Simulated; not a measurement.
DFT, PBE, plane waves, the program's default PAW files: ScPd, long cell, atoms displaced (from the phase in space group 221, mp-2781) (Sc8Pd8), 16 atoms. Basis and mesh were picked for this test and aren't claimed converged.

```yaml
cell: 3.30, 3.30, 26.40 Å; 90, 90, 90°
distance_to_the_nearest_atom: 2.75 to 2.86 Å
task: single point
k mesh: 6×6×1
hamiltonian.xc: pbe
kind_of_files: paw
scf.occupations.method: gaussian
scf.occupations.width: 0.1 eV
output.forces: true
binding of workers (--pin): off
k-point pools (--kpoint-pools): 1
memory maximum (--max-ram): 8GiB
accuracy: medium (default)
basis.precision: auto (default)
basis.xc_grid: 2 (default)
scf.eigensolver.kind: auto (default)
scf.convergence.dr2_threshold: 2.87358e-07 (default)
scf.lower_state_search: light (default)
k-points after symmetry: 20
bands_at_the_start: 132
electrons: 232
plane waves at Γ: 5689
cutoff (eV): 420
FFT grid: 24×24×180
symmetry_operations: 1
```

Settings of this run: scf.mixing.algorithm = auto, scf.mixing.preconditioner = none, scf.algorithm = auto; 4 threads.

```
iteration  dr2 (eV)    Hψ
---------  --------  ----
1           1.06e-1  8422
2            9.54e1  5356
3            4.08e1  5027
4            6.98e0  6538
5            3.23e0  5359
6            5.82e0  4877
7           9.72e-1  3000
8           4.84e-2  2693
9           2.48e-3  2645
10          2.24e-3  2719
11          8.68e-4  2983
12          1.21e-3  3271
13          4.38e-3  2768
14          1.76e-4  2621
15          1.14e-5  2631
16          6.19e-6  2574
17          4.70e-5  3912
18          8.60e-5  3371
19          1.55e-6  3147
20          1.68e-7  7633
```

It converged after 20 SCF iterations (all cycles of the run, searches included).

Task: Which change of one setting makes this cycle converge in far fewer steps?

Result: This is not unique; one that fits is scf.mixing.preconditioner = ldos (7 SCF iterations (all cycles of the run, searches included)) or scf.mixing.preconditioner = auto (default) (9 SCF iterations (all cycles of the run, searches included)) or scf.mixing.preconditioner = kerker (9 SCF iterations (all cycles of the run, searches included)) or scf.mixing.preconditioner = kerker_dos (9 SCF iterations (all cycles of the run, searches included)), all else kept. The other changes of this size gave: scf.mixing.preconditioner = local_kerker (15); scf.mixing.algorithm = broyden (27). The first change moves the result by: energy under 0.001 meV/atom, forces (largest component) 0.31 meV/Å. Counts are of single runs.

Keys are those of the program.
